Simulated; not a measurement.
Unnamed-code run on SiNi (Pnma, 8 atoms in the cell): self-consistent single point.

Level of theory: PBEsol, PAW files made with PBE (plane waves; the unnamed code).

```
SiNi
1.0
    5.18113     0.00000     0.00000
    0.00000     3.34687     0.00000
    0.00000     0.00000     5.61267
Si Ni
4 4
Direct
  0.82109   0.75000   0.58232
  0.17891   0.25000   0.41768
  0.67891   0.25000   0.08232
  0.32109   0.75000   0.91768
  0.50795   0.25000   0.68852
  0.49205   0.75000   0.31148
  0.99205   0.75000   0.18852
  0.00795   0.25000   0.81148
```

Reference input (self-consistent single point, DFT, LDA (PW92), plane waves, PAW files made with PBE): basis.ecutwfc = 420 eV; kpoints.mp_grid.grid = 7 10 6; hamiltonian.xc = lda; hamiltonian.pseudopotentials = {kind: paw} (an earlier, softer set of the program's PAW files); scf.occupations.method = cold; scf.occupations.width = 0.05 eV. This run's input differs from it in these lines:

Input for the unnamed code:
```diff
@@ -19,3 +19,3 @@
 hamiltonian:
-  xc: lda
+  xc: pbesol
   pseudopotentials: { paw: { folder: ./paw }, kind: paw }
```

Log, with long lists cut:

```
SCF iter   1: F=—  HF=-25712.248047 eV  |F-HF|=—  |Δ(HF+E_count)|=         —  Δρ=8.22e-2  dr2=7.74e0  ethr=3.10e-3  ⟨swp⟩=6.8  Hψ=20066  notcnv=0  defer=9
all-band conjugate gradients solve this SCF's bands
preconditioner: auto → Kerker (q_TF=auto, 2.683 Å⁻¹)
SCF iter   2: F=—  HF=-25711.226139 eV  |F-HF|=—  |Δ(HF+E_count)|=    1.02e0  S|Δr|=    0.00e0  Δρ=3.59e-2  dr2=2.08e0  ethr=3.10e-3  ⟨swp⟩=2.5  Hψ=7428  notcnv=0  defer=319
   [... lines left out ...]
SCF iter   7: F=—  HF=-25710.585164 eV  |F-HF|=—  |Δ(HF+E_count)|=   2.94e-5  S|Δr|=    0.00e0  Δρ=9.96e-5  dr2=1.02e-5  ethr=3.91e-7  ⟨swp⟩=2.4  Hψ=7247  notcnv=0  defer=308
SCF iter   8: F=—  HF=-25710.585194 eV  |F-HF|=—  |Δ(HF+E_count)|=   3.06e-5  S|Δr|=    0.00e0  Δρ=2.46e-5  dr2=4.84e-7  ethr=1.16e-8  ⟨swp⟩=2.5  Hψ=7781  notcnv=0  defer=308
SCF iter   9: F=-25710.585194 eV  HF=-25710.585194 eV  |F-HF|=6.62e-9  |Δ(HF+E_count)|=   1.60e-7  S|Δr|=    0.00e0  Δρ=3.55e-6  dr2=1.12e-8  ethr=1.14e-10  ⟨swp⟩=10.9  Hψ=23898  notcnv=0
SCF 1 converged in 9 iterations: F = -25710.585194 eV  dr2 = 1.12e-8
Stability not checked (fill_not_monotonic)
Free energy (F): -25710.585194 eV
Internal energy: -25710.585091 eV  (E = F + TS)
E sigma→0 (E₀):  -25710.585160 eV
Entropy (-TS):   -0.000104 eV (-0.013 meV/atom)
Fermi energy:    14.389668 eV
--- Forces (eV/Å), atoms counted from 1 ---
  atom   1  Si    -0.08260506    -0.00000000     0.04131968
  atom   2  Si     0.08260506    -0.00000000    -0.04131968
  atom   3  Si     0.08260506     0.00000000     0.04131968
  atom   4  Si    -0.08260506    -0.00000000    -0.04131968
   [... lines left out ...]
  atom   8  Ni    -0.00985767     0.00000000     0.02679356
--- Stress (GPa, compression-positive) ---
       -5.027665       0.000000       0.000000
        0.000000      -5.485612       0.000000
        0.000000       0.000000      -5.010667
  P = ⅓ Tr σ = -5.1746 GPa (-51.746 kbar)
  The stress holds the Pulay correction. Without it, at fixed plane waves, as pw.x and ABINIT print it: P = -5.2119 GPa
```

The run converged in 9 iterations. Against the reference run the pressure goes from -9.77 to -5.17 GPa and the largest force goes from 0.172 to 0.092 eV/Å.

The starting cell comes from a database of computed structures (which also holds hypothetical and non-ambient phases and stackings), without a prior relaxation at this level. Its lattice was rescaled by a random factor within 2.5 % of one. Spin polarisation is off. With a pressure of about -5 GPa the cell is away from its equilibrium volume at this level. The unnamed code's pressure includes its estimate of the finite-basis (Pulay) stress.

Cost on one core of a shared machine: roughly 50 s.
